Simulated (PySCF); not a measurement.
Gas-phase reaction: MgI2 → Mg + I2

Method: PySCF energies plus ideal-gas RRHO corrections (1 bar). The comparison is the NASA 1993 polynomial table, which mixes measured and estimated data. After a fit of one offset per element over all species, the range-separated, M06-2X, PBE0/def2-QZVP and CCSD(T)/def2-TZVPP enthalpies, where run, lie to one side of the table for I2 (+16 kJ/mol): a fault of the table's entry, another state or a shared error of the levels is possible; this was not checked at source. † marks an energy on the PBE0/def2-TZVP geometry and frequencies; other levels use their own. MP2 and CCSD(T) freeze the core. All species are closed-shell singlets. B3LYP is the form with VWN-RPA correlation. For Mg the outer core is correlated in a valence basis, which is rough. I: scalar-relativistic def2 core potential, no spin-orbit coupling. MP2 isn't extrapolated to the basis-set limit. CCSD(T) isn't extrapolated to the basis-set limit. The table's entry may be an old estimate for MgI2 (not checked at source).

```
level                ΔH°(298 K), kJ
-------------------  --------------
table                         369.8
B3LYP/def2-TZVP†              352.9
CCSD(T)/def2-SVP†             388.1
CCSD(T)/def2-TZVPP†           369.6
HF/def2-TZVP†                   ___
MP2/def2-SVP†                 418.7
MP2/def2-TZVPP†                 ___
PBE/def2-SVP                  361.9
PBE/def2-TZVP†                  ___
r2SCAN/def2-TZVP†               ___
LDA/def2-TZVP†                361.7
ωB97X-V/def2-TZVP†            385.3
```

Problem. What belongs in the gaps?

Solution. 
- HF/def2-TZVP†, ΔH°(298 K), kJ: 390.8
- MP2/def2-TZVPP†, ΔH°(298 K), kJ: 395.7
- PBE/def2-TZVP†, ΔH°(298 K), kJ: 348.4
- r2SCAN/def2-TZVP†, ΔH°(298 K), kJ: 397.1
